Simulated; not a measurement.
## MgAsCN: complex band structure

A new crystal, MgAsCN: structure, gap and complex bands. It is built by putting As for part of the N in the MgCN2 structure of space group R-3m, with the volume rescaled by atomic radii. The parent structure comes from the Materials Project.

Method: PBE DFT, plane waves, PAW files, in the first sound run; inputs show where later runs differ.

The structure was built from a prototype and need not be the compound's stable phase.

## 1. Starting point

The structure is trigonal, space group R3m (No. 160). Conventional cell: a = 3.504 Å, b = 3.504 Å, c = 15.208 Å, α = 90.00°, β = 90.00°, γ = 120.00°. Mg has 3 As at 2.36 Å and 3 N at 2.36 Å nearest. C has 1 N at 1.32 Å and 1 As at 1.32 Å nearest. As has 1 C at 1.32 Å and 3 Mg at 2.36 Å nearest. Nearest to N lie 1 C at 1.32 Å and 3 Mg at 2.36 Å. It derives from MgCN2. As for part of the N in the MgCN2 structure of space group R-3m. Farther neighbours and most contacts between anions are not listed.

As a file:

```
Mg C As N
1.0
     1.75224    1.01166    5.06918
    -1.75224    1.01166    5.06918
     0.00000   -2.02331    5.06918
Mg C As N
1 1 1 1
Direct
  0.00000 0.00000 0.00000
  0.50000 0.50000 0.50000
  0.41340 0.41340 0.41340
  0.58660 0.58660 0.58660
```

## 2. Cell and atoms at rest

The substituted atoms don't fit the parent's cell, so cell and atoms relax together. A small smearing keeps the run stable in case the gap closes on the way.

input.yaml

```yaml
crystal:
  lattice:
    - [1.7522399749, 1.0116562212, 5.069184251]
    - [-1.7522399749, 1.0116562212, 5.069184251]
    - [0.0, -2.0233124424, 5.069184251]
  atoms:
    - { symbol: Mg, position: [0.0, 0.0, 0.0] }
    - { symbol: C, position: [0.5, 0.5, 0.5] }
    - { symbol: As, position: [0.41340268, 0.41340268, 0.41340268] }
    - { symbol: "N", position: [0.58659732, 0.58659732, 0.58659732] }
kpoints:
  mp_grid: { grid: [8, 8, 8] }
scf:
  occupations: { method: gaussian, width: 0.03 }
hamiltonian:
  xc: pbe
output:
  forces: true
  stress: true
relax:
  f_tol: 0.02
  max_steps: 60
  cell: {}
```

Started as:

```console
$ dft run input.yaml --threads 2 --pin off --max-ram 4096MiB --backend cpu --events-out ev --progress --plain --runs-dir out
```

Numbers of over 12 decimals in the logs are rounded to 6 here.

Output:

```text
basis.fft_grid_basis auto: the FFT boxes are laid along the combinations [[1, 0, -1], [0, 1, -1], [0, 0, 1]] of the cell's own vectors, 3.504, 3.504 and 5.458 Å long. The dense box has 24×24×40 points. Along the cell's own vectors, as sized, it would have 40×40×40, 2.78 times as many. Of the 6 symmetry operations that the crystal satisfies within crystal.symmetry.tolerance (time reversal apart; of a slab, those that  [...]
Engine: dft, x86_64-unknown-linux-gnu
Pseudopotentials: kind: paw
Pseudopotential: Mg, paw, valence charge 10, recommended cutoff 420 eV (normal), Mg.paw
Pseudopotential: C, paw, valence charge 4, recommended cutoff 420 eV (normal), C.paw
Pseudopotential: As, paw, valence charge 15, recommended cutoff 420 eV (normal), As.paw
Pseudopotential: N, paw, valence charge 5, recommended cutoff 420 eV (normal), N.paw
Functional definition: PBE
  parameter kappa = 0.804
  parameter beta = 0.066725
  exchange = pbe_x(kappa = kappa, mu = beta*pi^2/3)
  correlation = pbe_c(beta = beta)
Crystal: 4 atoms, lattice volume = 53.916 Å³
Basis set: ecut = 420 eV, 1025 PW (Γ), FFT grids on a1−a3, a2−a3, a3, exchange–correlation on 48×48×80 points (8 copies of the dense FFT grid, shifted against one another)
Bands: 21, of which v1, the nominal top of the filled ones, is band 17 counted from 1 (16 counted from 0)
Symmetry: 6 space group operations
Space group: R3m (ITA 160), of the structure as read, at distance tolerance 3.8e-5 Å
k-points: 65 of 512 (time reversal used)
Non-local potential: Mg, projectors of the file, l = 0: 3, l = 1: 2, l = 2: 1
Non-local potential: C, projectors of the file, l = 0: 2, l = 1: 2, l = 2: 1
Non-local potential: As, projectors of the file, l = 0: 2, l = 1: 2, l = 2: 3, l = 3: 1
Non-local potential: N, projectors of the file, l = 0: 2, l = 1: 2, l = 2: 1
PAW form: soft (Blöchl's): semilocal exchange-correlation on the pseudo side does not see the compensation charge
PAW one-centre angular grid: Mg, 110 points (default); XC on 64 Gauss nodes
PAW one-centre angular grid: C, 110 points (default); XC on 64 Gauss nodes
PAW one-centre angular grid: As, 590 points (default); XC on 64 Gauss nodes
PAW one-centre angular grid: N, 110 points (default); XC on 64 Gauss nodes
Initial density: superposition of atomic densities (neutral atoms: chi_scale 0, normalization atom), corrected by the library's trained network
Initial wavefunctions: pseudopotential atomic-orbital guess
Functional: x = pbe(κ = 0.804, μ = 0.219515), c = pbe(β = 0.066725)
SCF iter   1: F=—  HF=-7406.308182 eV  |F-HF|=—  |Δ(HF+E_count)|=         —  Δρ=8.38e-3  dr2=5.02e-2  ethr=1.77e-3  ⟨swp⟩=6.0  Hψ=6989  notcnv=0
preconditioner: auto → none  [insulator: Δε(μ)=0.906 eV  Ē_g=11.903 eV  σ=0.030 eV  W_gap=1.00  n_scr=16 (ndim 8)  ℏωp=20.2 eV  f_vac=0.054  D(μ)=0.00/eV (n_scr^D=0)  ε∞_Penn≈3.9]
SCF iter   2: F=—  HF=-7406.319067 eV  |F-HF|=—  |Δ(HF+E_count)|=   1.09e-2  Δρ=9.11e-3  dr2=6.67e-2  ethr=1.48e-4  ⟨swp⟩=3.0  Hψ=2715  notcnv=0
SCF iter   3: F=—  HF=-7406.307801 eV  |F-HF|=—  |Δ(HF+E_count)|=   1.13e-2  Δρ=2.58e-3  dr2=2.54e-3  ethr=1.48e-4  ⟨swp⟩=2.2  Hψ=2125  notcnv=0
SCF iter   4: F=—  HF=-7406.309183 eV  |F-HF|=—  |Δ(HF+E_count)|=   1.38e-3  Δρ=8.57e-4  dr2=4.51e-4  ethr=7.46e-6  ⟨swp⟩=2.0  Hψ=2194  notcnv=0
SCF iter   5: F=—  HF=-7406.309246 eV  |F-HF|=—  |Δ(HF+E_count)|=   6.30e-5  Δρ=3.90e-4  dr2=1.50e-4  ethr=1.33e-6  ⟨swp⟩=2.0  Hψ=2125  notcnv=0
SCF iter   6: F=—  HF=-7406.309218 eV  |F-HF|=—  |Δ(HF+E_count)|=   2.75e-5  Δρ=1.01e-4  dr2=8.34e-6  ethr=4.41e-7  ⟨swp⟩=2.1  Hψ=1619  notcnv=0
SCF iter   7: F=—  HF=-7406.309206 eV  |F-HF|=—  |Δ(HF+E_count)|=   1.15e-5  Δρ=2.26e-5  dr2=1.96e-7  ethr=2.45e-8  ⟨swp⟩=2.0  Hψ=1769  notcnv=0
SCF iter   8: F=-7406.309206 eV  HF=-7406.309206 eV  |F-HF|=1.12e-9  |Δ(HF+E_count)|=   1.83e-8  Δρ=4.31e-6  dr2=5.38e-9  ethr=2.94e-10  ⟨swp⟩=5.0  Hψ=4925  notcnv=0
SCF 1 converged in 8 iterations: F = -7406.309206 eV  dr2 = 5.38e-9
  greatest PAW one-centre occupation: 1.000 electrons in one spin orbital (limit 2), on the Mg atom at site 0 (counted from 0), in its partial waves of l = 0
relax step   1: F+E_penalty+E_count = -7406.30920650 eV  Δ(F+E_penalty+E_count) = +0.000e0 eV  max|allowed force component| = 4.756e1 eV/Å  Δτ_max = 0.0000 Å  P = +67.360 GPa  Ω = 53.916 Å³  (8 SCF iters, dr2 threshold 1.00e-7 eV, accepted)
Crystal: 4 atoms, lattice volume = 59.140 Å³
Basis set: ecut = 420 eV, 1151 PW (Γ), FFT grids on a1−a3, a2−a3, a3, exchange–correlation on 48×48×80 points (8 copies of the dense FFT grid, shifted against one another)
Initial density: handed on by an earlier stage of this run
Initial wavefunctions: those handed on with the density
iter 1 solved again at ethr=2.45e-3 eV; its pass at ethr=3.10e-3 eV (dr2=8.32e-1 eV) is discarded
SCF iter   1: F=—  HF=-7413.096805 eV  |F-HF|=—  |Δ(HF+E_count)|=         —  Δρ=4.11e-2  dr2=8.40e-1  ethr=2.45e-3  ⟨swp⟩=1.0  Hψ=8744  notcnv=0
preconditioner: auto → none  [insulator: Δε(μ)=0.673 eV  Ē_g=11.403 eV  σ=0.030 eV  W_gap=1.00  n_scr=16 (ndim 8)  ℏωp=19.3 eV  f_vac=0.085  D(μ)=0.00/eV (n_scr^D=0)  ε∞_Penn≈3.9]
SCF iter   2: F=—  HF=-7412.985157 eV  |F-HF|=—  |Δ(HF+E_count)|=   1.12e-1  Δρ=2.24e-2  dr2=4.72e-1  ethr=2.45e-3  ⟨swp⟩=3.0  Hψ=2388  notcnv=0
SCF iter   3: F=—  HF=-7412.913787 eV  |F-HF|=—  |Δ(HF+E_count)|=   7.14e-2  Δρ=1.26e-2  dr2=1.21e-1  ethr=1.39e-3  ⟨swp⟩=3.0  Hψ=2617  notcnv=0
SCF iter   4: F=—  HF=-7412.899018 eV  |F-HF|=—  |Δ(HF+E_count)|=   1.48e-2  Δρ=5.90e-3  dr2=2.08e-2  ethr=3.55e-4  ⟨swp⟩=2.2  Hψ=1829  notcnv=0
SCF iter   5: F=—  HF=-7412.896756 eV  |F-HF|=—  |Δ(HF+E_count)|=   2.26e-3  Δρ=1.76e-3  dr2=1.83e-3  ethr=6.11e-5  ⟨swp⟩=2.4  Hψ=2119  notcnv=0
SCF iter   6: F=—  HF=-7412.896865 eV  |F-HF|=—  |Δ(HF+E_count)|=   1.10e-4  Δρ=4.14e-4  dr2=6.22e-5  ethr=5.39e-6  ⟨swp⟩=2.0  Hψ=2314  notcnv=0
SCF iter   7: F=—  HF=-7412.896919 eV  |F-HF|=—  |Δ(HF+E_count)|=   5.35e-5  Δρ=1.20e-4  dr2=3.60e-6  ethr=1.83e-7  ⟨swp⟩=2.0  Hψ=2208  notcnv=0
SCF iter   8: F=-7412.896923 eV  HF=-7412.896923 eV  |F-HF|=8.89e-8  |Δ(HF+E_count)|=   4.21e-6  Δρ=3.02e-5  dr2=2.33e-7  ethr=1.18e-9  ⟨swp⟩=3.5  Hψ=6337  notcnv=0
SCF 2 converged in 8 iterations: F = -7412.896923 eV  dr2 = 2.33e-7
relax step   2: F+E_penalty+E_count = -7412.89692299 eV  Δ(F+E_penalty+E_count) = -6.588e0 eV  max|allowed force component| = 1.207e1 eV/Å  Δτ_max = 0.1961 Å  P = +21.800 GPa  Ω = 59.140 Å³  energy of the carried Pulay correction = -9.617e-3 eV  (8 SCF iters, dr2 threshold 4.00e-7 eV, accepted)
Crystal: 4 atoms, lattice volume = 63.027 Å³
[...]
relax step  11: F+E_penalty+E_count = -7414.26785685 eV  Δ(F+E_penalty+E_count) = -1.401e-1 eV  max|allowed force component| = 4.732e-2 eV/Å  Δτ_max = 0.0000 Å  P = +2.021 GPa  Ω = 73.404 Å³  stress off target by 2.45e0 GPa  SCF on the basis re-selected at this cell (its energy is not comparable with the rows above)  (9 SCF iters)
relax step  12: F+E_penalty+E_count = -7414.33583147 eV  Δ(F+E_penalty+E_count) = -6.797e-2 eV  max|allowed force component| = 8.116e-1 eV/Å  Δτ_max = 0.1351 Å  P = +0.814 GPa  Ω = 80.148 Å³  energy of the carried Pulay correction = -1.247e-2 eV  (7 SCF iters, dr2 threshold 4.00e-7 eV, accepted)
relax step  13: F+E_penalty+E_count = -7414.38000091 eV  Δ(F+E_penalty+E_count) = -4.417e-2 eV  max|allowed force component| = 5.260e-1 eV/Å  Δτ_max = 0.1552 Å  P = +0.446 GPa  Ω = 86.409 Å³  energy of the carried Pulay correction = -2.983e-2 eV  (8 SCF iters, dr2 threshold 4.00e-7 eV, accepted)
relax step  14: F+E_penalty+E_count = -7414.38034573 eV  Δ(F+E_penalty+E_count) = -3.448e-4 eV  max|allowed force component| = 5.006e-2 eV/Å  Δτ_max = 0.0532 Å  P = -0.084 GPa  Ω = 88.317 Å³  energy of the carried Pulay correction = -3.475e-2 eV  (7 SCF iters, dr2 threshold 4.00e-7 eV, accepted)
relax step  15: F+E_penalty+E_count = -7414.38108032 eV  Δ(F+E_penalty+E_count) = -7.346e-4 eV  max|allowed force component| = 2.791e-2 eV/Å  Δτ_max = 0.0110 Å  P = -0.078 GPa  Ω = 88.410 Å³  energy of the carried Pulay correction = -3.488e-2 eV  (6 SCF iters, dr2 threshold 1.57e-7 eV, accepted)
relax step  16: F+E_penalty+E_count = -7414.38045377 eV  Δ(F+E_penalty+E_count) = +6.265e-4 eV  max|allowed force component| = 1.198e-1 eV/Å  Δτ_max = 0.0215 Å  P = +0.039 GPa  Ω = 88.677 Å³  energy of the carried Pulay correction = -3.556e-2 eV  (7 SCF iters, dr2 threshold 4.87e-8 eV, accepted)
relax step  17: F+E_penalty+E_count = -7414.38082284 eV  Δ(F+E_penalty+E_count) = -3.691e-4 eV  max|allowed force component| = 6.105e-3 eV/Å  Δτ_max = 0.0058 Å  P = +0.015 GPa  Ω = 88.609 Å³  energy of the carried Pulay correction = -3.539e-2 eV  (5 SCF iters, dr2 threshold 4.00e-7 eV, accepted)
relax step  18: F+E_penalty+E_count = -7414.43318554 eV  Δ(F+E_penalty+E_count) = -5.236e-2 eV  max|allowed force component| = 1.698e-2 eV/Å  Δτ_max = 0.0000 Å  P = +0.472 GPa  Ω = 88.609 Å³  stress off target by 6.62e-1 GPa  SCF on the basis re-selected at this cell (its energy is not comparable with the rows above)  (9 SCF iters)
relax step  19: F+E_penalty+E_count = -7414.43548565 eV  Δ(F+E_penalty+E_count) = -2.300e-3 eV  max|allowed force component| = 5.640e-2 eV/Å  Δτ_max = 0.0157 Å  P = +0.227 GPa  Ω = 89.755 Å³  energy of the carried Pulay correction = -1.351e-3 eV  (6 SCF iters, dr2 threshold 4.00e-7 eV, accepted)
relax step  20: F+E_penalty+E_count = -7414.43508485 eV  Δ(F+E_penalty+E_count) = +4.008e-4 eV  max|allowed force component| = 5.287e-2 eV/Å  Δτ_max = 0.0394 Å  P = +0.035 GPa  Ω = 91.455 Å³  energy of the carried Pulay correction = -3.537e-3 eV  (7 SCF iters, dr2 threshold 2.05e-7 eV, accepted)
relax step  21: F+E_penalty+E_count = -7414.43512623 eV  Δ(F+E_penalty+E_count) = -4.138e-5 eV  max|allowed force component| = 1.318e-2 eV/Å  Δτ_max = 0.0013 Å  P = -0.002 GPa  Ω = 91.463 Å³  energy of the carried Pulay correction = -3.534e-3 eV  (4 SCF iters, dr2 threshold 1.75e-7 eV, accepted)
Basis set: ecut = 420 eV, 1801 PW (Γ), FFT grids on a1−a3, a2−a3, a3, exchange–correlation on 60×60×90 points (8 copies of the dense FFT grid, shifted against one another)
iter 1 solved again at ethr=4.96e-8 eV; its pass at ethr=3.10e-3 eV (dr2=1.69e-5 eV) is discarded
SCF iter   1: F=—  HF=-7414.438739 eV  |F-HF|=—  |Δ(HF+E_count)|=         —  Δρ=1.21e-4  dr2=2.21e-6  ethr=4.96e-8  ⟨swp⟩=3.2  Hψ=10782  notcnv=0
preconditioner: auto → Resta (q_TF=auto, 2.313 Å⁻¹)  ε∞=3.9  [insulator: Δε(μ)=2.217 eV  Ē_g=8.586 eV  σ=0.030 eV  W_gap=1.00  n_scr=22 (ndim 8)  ℏωp=14.5 eV  f_vac=0.204  D(μ)=0.00/eV (n_scr^D=0)  ε∞_Penn≈3.9]
SCF iter   2: F=—  HF=-7414.438800 eV  |F-HF|=—  |Δ(HF+E_count)|=   6.13e-5  Δρ=6.16e-5  dr2=5.60e-7  ethr=6.51e-9  ⟨swp⟩=2.0  Hψ=1874  notcnv=0
SCF iter   3: F=—  HF=-7414.438822 eV  |F-HF|=—  |Δ(HF+E_count)|=   2.12e-5  Δρ=1.92e-5  dr2=1.69e-7  ethr=1.65e-9  ⟨swp⟩=2.0  Hψ=1885  notcnv=0
SCF iter   4: F=—  HF=-7414.438823 eV  |F-HF|=—  |Δ(HF+E_count)|=   1.10e-6  Δρ=4.67e-6  dr2=1.73e-8  ethr=4.98e-10  ⟨swp⟩=2.0  Hψ=1887  notcnv=0
SCF iter   5: F=—  HF=-7414.438823 eV  |F-HF|=—  |Δ(HF+E_count)|=   1.84e-8  Δρ=1.09e-6  dr2=2.61e-9  ethr=5.09e-11  ⟨swp⟩=2.0  Hψ=2077  notcnv=0
SCF iter   6: F=—  HF=-7414.438823 eV  |F-HF|=—  |Δ(HF+E_count)|=   5.11e-9  Δρ=4.40e-7  dr2=3.96e-10  ethr=7.67e-12  ⟨swp⟩=2.0  Hψ=2210  notcnv=0
SCF iter   7: F=-7414.438823 eV  HF=-7414.438823 eV  |F-HF|=6.55e-11  |Δ(HF+E_count)|=  4.33e-10  Δρ=1.82e-7  dr2=3.35e-11  ethr=1.00e-12  ⟨swp⟩=3.2  Hψ=5694  notcnv=0
SCF 22 converged in 7 iterations: F = -7414.438823 eV  dr2 = 3.35e-11
relax step  22: F+E_penalty+E_count = -7414.43882265 eV  Δ(F+E_penalty+E_count) = -3.696e-3 eV  max|allowed force component| = 1.444e-2 eV/Å  Δτ_max = 0.0000 Å  P = +0.003 GPa  Ω = 91.463 Å³  stress off target by 2.91e-2 GPa  SCF on the basis re-selected at this cell (its energy is not comparable with the rows above)  (7 SCF iters)
basis re-selected at this cell: Δ(F+E_penalty+E_count) = -3.696e-3 eV, ΔP = +0.005 GPa vs the last step (what re-selecting the basis moved, of the pressure what is left beyond the Pulay correction that the steps carried, after the strain that the cell walked since its last selection, with what the two solves' SCF thresholds leave and, on support functions, any second-order correction that the steps lacked; it is no measure of the basis error at this ecutwfc). The dense FFT grid was sized anew with the basis: this SCF ran on 30×30×45 points, the steps before it on 30×30×40, so part of this shift can come from that change (see relax.cell in the input reference). [rest of the remark cut]
SCF converged after 7 iterations
Free energy (F): -7414.438823 eV
Harris-Foulkes:  -7414.438823 eV  (|F-HF|=6.55e-11)
Internal energy: -7414.438823 eV  (E = F + TS)
E sigma→0 (E₀):  -7414.438823 eV
Fermi energy:    4.102867 eV
--- Per-component energies (eV) ---
  E_band       = -746.949153
  E_kinetic    = 392.210292
  E_local      = -4781.286903  (includes V_loc(G=0)·N_el)
  E_nonlocal   = -499.215087
  E_hartree    = 2106.042848
  E_xc         = -212.845458
  E_vxc        = -247.548279  (∫ρ·V_xc dr)
  E_paw        = -2354.811517  (= ΣΔE_a)
  E_vpaw       = 176.804980  (= ΣTr[D̂ρ^β])
  E_aug_tail   = 0.000108  (compensation charges beyond the density's cutoff)
  E_ewald      = -2064.533105
  E_smearing   = -0.000000  (= −TS)
  E_closure    = -0.000000  (closes the sum)
  Σ components = -7414.438823   (vs F -7414.438823, Δ=0.00e0)
--- Forces (eV/Å), atoms counted from 1 ---
  atom   1  Mg    -0.00000000     0.00000000    -0.00080368
  atom   2  C      0.00000000     0.00000000     0.01438786
  atom   3  As     0.00000000     0.00000000     0.00084950
  atom   4  N     -0.00000000    -0.00000000    -0.01443925
  max |Σ_I F_I| component: 5.58e-6 eV/Å
--- Stress (GPa, compression-positive) ---
        0.019528       0.000000      -0.000000
        0.000000       0.019528      -0.000000
       -0.000000      -0.000000      -0.029122
  P = ⅓ Tr σ = 0.0033 GPa (0.033 kbar)
--- Relaxed structure (19 steps of the walk, 19 accepted, 3 SCFs on fresh bases) ---
  F+E_penalty+E_count = -7414.43882265 eV   max|allowed force component| = 1.444e-2 eV/Å   (the final SCF, on the basis selected at the relaxed cell)
  cell:  # Å, volume = 91.4633 Å³
    - [2.202357, 1.271532, 5.443532]
    - [-2.202357, 1.271532, 5.443532]
    - [0, -2.543063, 5.443532]
  atoms:
    - { symbol: Mg, position: [0.022467, 0.022467, 0.022467] }
    - { symbol: C, position: [0.506818, 0.506818, 0.506818] }
    - { symbol: As, position: [0.391606, 0.391606, 0.391606] }
    - { symbol: N, position: [0.579108, 0.579108, 0.579108] }
```

It took 1.7 min on 2 threads of Intel Xeon Platinum 8259CL at 2.50GHz (Skylake/Cascade Lake), shared host; peak memory 0.55 GiB; 3.3 min of CPU time.

Step by step:

| step | energy less that of the first step (eV) | largest force component (eV/Å) | pressure (GPa) | volume (Å³) |
| --- | --- | --- | --- | --- |
| 1 | 0.0000 | 47.5635 | 67.36 | 53.92 |
| 2 | -6.5877 | 12.0747 | 21.80 | 59.14 |
| 3 | -7.4733 | 4.6783 | 9.15 | 63.03 |
| 4 | -7.7340 | 1.7266 | 2.63 | 66.42 |
| 5 | -7.7771 | 0.4363 | -0.17 | 67.39 |
| 6 | -7.7864 | 0.4641 | -0.34 | 68.04 |
| 7 | -7.8153 | 0.5167 | 1.11 | 71.07 |
| 8 | -7.8130 | 0.5347 | -0.84 | 74.62 |
| 9 | -7.8184 | 0.0236 | 0.04 | 73.53 |
| 10 | -7.8186 | 0.0078 | 0.01 | 73.40 |
| 11* | -7.9587 | 0.0473 | 2.02 | 73.40 |
| 12 | -8.0266 | 0.8116 | 0.81 | 80.15 |
| 13 | -8.0708 | 0.5260 | 0.45 | 86.41 |
| 14 | -8.0711 | 0.0501 | -0.08 | 88.32 |
| 15 | -8.0719 | 0.0279 | -0.08 | 88.41 |
| 16 | -8.0712 | 0.1198 | 0.04 | 88.68 |
| 17 | -8.0716 | 0.0061 | 0.01 | 88.61 |
| 18* | -8.1240 | 0.0170 | 0.47 | 88.61 |
| 19 | -8.1263 | 0.0564 | 0.23 | 89.76 |
| 20 | -8.1259 | 0.0529 | 0.03 | 91.46 |
| 21 | -8.1259 | 0.0132 | 0.00 | 91.46 |
| 22* | -8.1296 | 0.0144 | 0.00 | 91.46 |

Relaxation steps marked * repeat the geometry before them on a plane-wave basis chosen anew for their cell, so energy and pressure can jump there.

Forces are held to the 6 operations that the run works with; a distortion that breaks them can't arise in this run.

| cell as run | before | after | change |
| --- | --- | --- | --- |
| a (Å) | 5.458 | 6.008 | +10.1 % |
| b (Å) | 5.458 | 6.008 | +10.1 % |
| c (Å) | 5.458 | 6.008 | +10.1 % |
| α (°) | 37.45 | 43.01 | +14.8 % |
| β (°) | 37.45 | 43.01 | +14.8 % |
| γ (°) | 37.45 | 43.01 | +14.8 % |
| volume (Å³/atom) | 13.48 | 22.87 | +69.6 % |

The atoms that moved most (Å, as changes of fractional coordinates times the final cell):

| atom | dx | dy | dz | length |
| --- | --- | --- | --- | --- |
| Mg1 | 0.000 | 0.000 | 0.367 | 0.367 |
| As3 | 0.000 | 0.000 | -0.356 | 0.356 |
| N4 | 0.000 | 0.000 | -0.122 | 0.122 |
| C2 | 0.000 | 0.000 | 0.111 | 0.111 |

The relaxed structure:

```xyz
4
Lattice="2.2024 1.2715 5.4435 -2.2024 1.2715 5.4435 0.0000 -2.5431 5.4435" Properties=species:S:1:pos:R:3 pbc="T T T"
Mg    0.0000    0.0000    0.3669
C     0.0000    0.0000    8.2766
As    0.0000    0.0000    6.3952
N     0.0000    0.0000    9.4572
```

This step gave:

```
free energy  : -7414.4388 eV
Fermi energy : 4.103 eV
pressure     : 0.003311 GPa
```

The largest force component on a free atom ends at 0.014 eV/Å.

[end of part 1 of 3]

[Logs are printed without paths, hosts, clocks, repeated set-up lines and the standing remarks that a program may print on its own settings, such as how far it seeks lower states.]

[Hosts, paths, dates, database ids (printed as entryN), source tags and the programs' standing remarks are cut or masked in the printed files.]

[New means built here by substitution; the compound itself may be known and measured.]
